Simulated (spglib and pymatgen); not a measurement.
## NdTl(MoO4)2: one structure

```cif
data_Mo4Nd2O16Tl2
_chemical_formula_sum 'Nd2 Tl2 Mo4 O16'
_space_group_name_H-M_alt 'P4/nnc :1'
_space_group_IT_number 126
_space_group_name_Hall 'P 4 2 -1n'
_cell_length_a 6.41116
_cell_length_b 6.41116
_cell_length_c 9.70718
_cell_angle_alpha 90.000
_cell_angle_beta 90.000
_cell_angle_gamma 90.000
loop_
_space_group_symop_operation_xyz
  'x, y, z'
  '-y, x, z'
  '-x, -y, z'
  'y, -x, z'
  'x, -y, -z'
  '-y, -x, -z'
  '-x, y, -z'
  'y, x, -z'
  '-x+1/2, -y+1/2, -z+1/2'
  'y+1/2, -x+1/2, -z+1/2'
  'x+1/2, y+1/2, -z+1/2'
  '-y+1/2, x+1/2, -z+1/2'
  '-x+1/2, y+1/2, z+1/2'
  'y+1/2, x+1/2, z+1/2'
  'x+1/2, -y+1/2, z+1/2'
  '-y+1/2, -x+1/2, z+1/2'
loop_
_atom_site_label
_atom_site_type_symbol
_atom_site_symmetry_multiplicity
_atom_site_Wyckoff_symbol
_atom_site_fract_x
_atom_site_fract_y
_atom_site_fract_z
_atom_site_occupancy
Nd1 Nd 2 a 0.00000 0.00000 0.00000 1
Tl1 Tl 2 b 0.00000 0.00000 0.50000 1
Mo1 Mo 4 d 0.00000 0.50000 0.25000 1
O1 O 16 k 0.11069 0.30379 0.13929 1
```

**Question.** List the strongest reflections for neutron radiation (λ = 1.5401 Å).

**Answer.** Simulated powder pattern, neutron, λ = 1.5401 Å (kinematic, ideal powder, no thermal factors, coherent scattering alone; the 30 strongest lines at most, above 1 %, up to 2θ = 90°):

| 2θ (°) | d (Å) | I/Imax (%) | hkl |
|---|---|---|---|
| 26.88 | 3.313 | 98 | (112) |
| 27.80 | 3.206 | 11 | (200) |
| 32.53 | 2.750 | 16 | (211) |
| 36.35 | 2.469 | 100 | (212) |
| 39.72 | 2.267 | 13 | (220) |
| 42.06 | 2.146 | 12 | (213) |
| 42.19 | 2.140 | 8.3 | (114) |
| 44.65 | 2.027 | 18 | (310) |
| 45.66 | 1.985 | 31 | (311) |
| 46.90 | 1.935 | 64 | (204) |
| 48.61 | 1.871 | 46 | (312) |
| 53.26 | 1.718 | 9.9 | (313) |
| 55.40 | 1.657 | 34 | (224) |
| 59.33 | 1.556 | 10 | (314) |
| 60.71 | 1.524 | 13 | (116) |
| 64.51 | 1.443 | 23 | (332) |
| 64.98 | 1.434 | 47 | (420) |
| 65.77 | 1.418 | 18 | (421) |
| 66.26 | 1.409 | 28 | (216) |
| 66.62 | 1.402 | 26 | (315) |
| 70.31 | 1.337 | 38 | (404) |
| 74.57 | 1.271 | 23 | (501)+(431) |
| 75.03 | 1.265 | 54 | (316) |
| 76.17 | 1.248 | 8.8 | (217) |
| 76.80 | 1.240 | 19 | (432) |
| 78.49 | 1.217 | 33 | (512) |
| 78.78 | 1.213 | 17 | (008) |
| 80.48 | 1.192 | 32 | (503)+(433) |
| 83.78 | 1.153 | 20 | (425) |
| 87.12 | 1.117 | 12 | (218) |

The structure is the DFT-relaxed one (GGA, GGA+U or r2SCAN) of Materials Project entry mp-560630. (spglib and pymatgen; tolerance 0.01 Å.)
